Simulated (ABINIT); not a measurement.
Input and output of a relaxation of the atoms for ZrC (I4mm, 2 atoms in the cell) (ABINIT).

Method: PBE, PAW (JTH v2.0 PBE PAW) (plane waves; ABINIT).

This input was run:

```
# ZrC, JTH v2.0 PBE PAW
pp_dirpath "./"
pseudos "Zr.GGA_PBE-JTH.xml, C.GGA_PBE-JTH.xml"
acell 3*1.0 Angstrom
rprim
         0.0000000000    2.3570500000    2.3570500000
         2.3570500000    0.0000000000    2.3570500000
         2.3570500000    2.3570500000   -0.0000000000
natom 2
ntypat 2
znucl 40 6
typat 1 2
xred
         0.0318190000    0.0318190000    0.9681810000
         0.5000000000    0.5000000000    0.5000000000
ecut 21
pawecutdg 42
pawxcdev 0
occopt 3
tsmear 0.00367493
nband 13
kptopt 1
ngkpt 8 8 8
nshiftk 1
shiftk 0 0 0
nstep 50
tolvrs 1.0e-12
ionmov 2
ntime 40
tolmxf 0.00194
prtwf 0
prtden 0
prtvol 1
enunit 2
```

Log, with long lists cut:

```
--- !BeginCycle
solver: {iscf: 17, nstep: 50, nline: 4, wfoptalg: 10, }
tolerances: {tolvrs: 1.00E-12, }
...

     iter   Etot(hartree)      deltaE(h)  residm     nres2
 ETOT  1  -53.341298181136    -5.334E+01 4.363E-01 4.431E+01
 ETOT  2  -53.351651238507    -1.035E-02 2.489E-02 1.902E+01
 ETOT  3  -53.317853052157     3.380E-02 2.440E-03 8.201E-01
 ETOT  4  -53.318199558435    -3.465E-04 5.357E-03 4.307E-02
 ETOT  5  -53.318103361871     9.620E-05 1.165E-03 1.376E-03
   [... 3 lines left out ...]
 ETOT  9  -53.318106343961    -2.353E-11 3.799E-04 4.631E-08
 ETOT 10  -53.318106343944     1.643E-11 2.665E-04 4.596E-10
 ETOT 11  -53.318106343945    -4.832E-13 1.009E-04 2.326E-11
 ETOT 12  -53.318106343945    -9.237E-14 7.410E-05 9.662E-13
 At SCF step   12       nres2   =  9.66E-13 < tolvrs=  1.00E-12 =>converged.

 Cartesian components of stress tensor (hartree/bohr^3)
  sigma(1 1)=  3.93584817E-05  sigma(3 2)=  0.00000000E+00
  sigma(2 2)=  3.93584817E-05  sigma(3 1)=  0.00000000E+00
  sigma(3 3)= -1.54138074E-04  sigma(2 1)=  0.00000000E+00

 ----iterations are completed or convergence reached----

 reduced coordinates (array xred) for    2 atoms
       0.017201206114      0.017201206114      0.982798793886
       0.514617793886      0.514617793886      0.485382206114
 cartesian forces (eV/Angstrom) at end:
    1      0.00000000000000    -0.00000000000000    -0.08261182539226
    2     -0.00000000000000     0.00000000000000     0.08261182539226
 frms,max,avg= 4.7695960E-02 8.2611825E-02   0.000E+00  0.000E+00 -2.754E-03 e/A
   [... lines left out ...]
 Fermi (or HOMO) energy (hartree) =   0.42241   Average Vxc (hartree)=  -0.44699
 Fermi (or HOMO) energy (eV) =  11.49440   Average Vxc (eV)= -12.16309
total_energy        : -5.33208540186162E+01
   [... lines left out ...]
...

     1       -0.014617793886     -0.014617793886      0.014617793886
     2        0.014617793886      0.014617793886     -0.014617793886

-Cartesian components of stress tensor (GPa)         [Pressure= -9.7298E-01 GPa]
- sigma(1 1)=  9.84833819E-01  sigma(3 2)=  0.00000000E+00
- sigma(2 2)=  9.84833819E-01  sigma(3 1)=  0.00000000E+00
- sigma(3 3)=  9.49261701E-01  sigma(2 1)=  0.00000000E+00

 Calculation completed.
```

The run converged. 

Summary of the result:
- Free energy E − TS = -1450.93 eV
- Fermi level (on the code's own zero) = 11.49 eV
- Pressure = -0.97 GPa
- Largest force (vector length) = 0.083 eV/Å
- Relaxation steps = 3

The starting cell has typed, rounded lattice constants, without a prior relaxation at this level. Its lattice was rescaled by up to half a per cent. For this run, on top of that: one atom moved by 0.15 angstrom. The relaxation keeps the symmetry of its start, so its end need not be a minimum.

Cost on one core of a shared machine: roughly 2 min.
